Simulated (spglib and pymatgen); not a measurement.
Simulated powder pattern, Cu Kα1, λ = 1.54056 Å (kinematic, ideal powder, no thermal factors, no anomalous dispersion; the 14 strongest lines at most, above 1 %, up to 2θ = 90°):

```json
[
 {"2θ (°)": "27.29", "I/Imax (%)": "19"},
 {"2θ (°)": "29.43", "I/Imax (%)": "51"},
 {"2θ (°)": "32.26", "I/Imax (%)": "100"},
 {"2θ (°)": "32.52", "I/Imax (%)": "84"},
 {"2θ (°)": "34.11", "I/Imax (%)": "24"},
 {"2θ (°)": "36.85", "I/Imax (%)": "78"},
 {"2θ (°)": "51.65", "I/Imax (%)": "39"},
 {"2θ (°)": "52.19", "I/Imax (%)": "16"},
 {"2θ (°)": "54.01", "I/Imax (%)": "47"},
 {"2θ (°)": "54.19", "I/Imax (%)": "23"},
 {"2θ (°)": "54.73", "I/Imax (%)": "20"},
 {"2θ (°)": "61.05", "I/Imax (%)": "26"},
 {"2θ (°)": "70.75", "I/Imax (%)": "19"},
 {"2θ (°)": "87.79", "I/Imax (%)": "19"}
]
```

Problem. Which structure gives this pattern?
(A) BaPbO3, Imma (No. 74), a = 6.0603 Å, b = 8.5613 Å, c = 6.1391 Å, α = β = γ = 90.00°
(B) HfPbO3, Pm-3m (No. 221), a = b = c = 4.1555 Å, α = β = γ = 90.00°
(C) PbSeO3, P2₁/m (No. 11), a = 4.5439 Å, b = 5.5366 Å, c = 6.5904 Å, α = γ = 90.00°, β = 106.66°
(D) Ag5(PbO3)2, P31m (No. 157), a = b = 6.0659 Å, c = 6.5293 Å, α = β = 90.00°, γ = 120.00°

Solution. D, Ag5(PbO3)2, P31m (No. 157), a = b = 6.0659 Å, c = 6.5293 Å, α = β = 90.00°, γ = 120.00°

Other candidates: BaPbO3, DFT-relaxed, Materials Project mp-22230; PbSeO3, DFT-relaxed, Materials Project mp-20716; HfPbO3, DFT-relaxed, Materials Project mp-22535.

Coordinates from mp-555565 of the Materials Project (computed, not measured). By spglib and pymatgen, symprec 0.01 Å.
